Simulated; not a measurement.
composition LiAlF4, cell Li16Al16F64, first heated far above this temperature, then brought to it, held near 5 GPa [in the run: it was liquid; mean temperature 1250 K (target 1240 K)]; MD at a mean temperature of 1250 K and a mean pressure of 4.7 GPa, 4.5 ps sampled (in preparation the cell's shape was held), k-points: Γ only, no spin polarisation or spin-orbit coupling.

Prepared by CHGNet MD, then a few hundred DFT steps. The atoms began on random sites, so units and networks may differ from a laboratory melt's. On the run's last frame a denser k-mesh moved the forces by 0.001 eV/Å rms, the static pressure by -0.01 GPa and the free energy by 0 meV/atom, which is about how far such values are converged. Warnings of the run: stress scf threshold loose, symmetry auto disabled.

**Question.** Predict the first peak of g(Li-Li); coordination of F (bonds up to Al-F 2.62, F-Li 2.74 Å); first peak of g(F-Li) from PBE.

**Answer.** 
first peak of g(Li-Li): 3.07 Å, height 1.4
coordination of F (bonds up to Al-F 2.62, F-Li 2.74 Å): 2.7 (3-fold 52 %, 2-fold 37 %, 4-fold 10 %)
first peak of g(F-Li): 1.86 Å, height 2.8
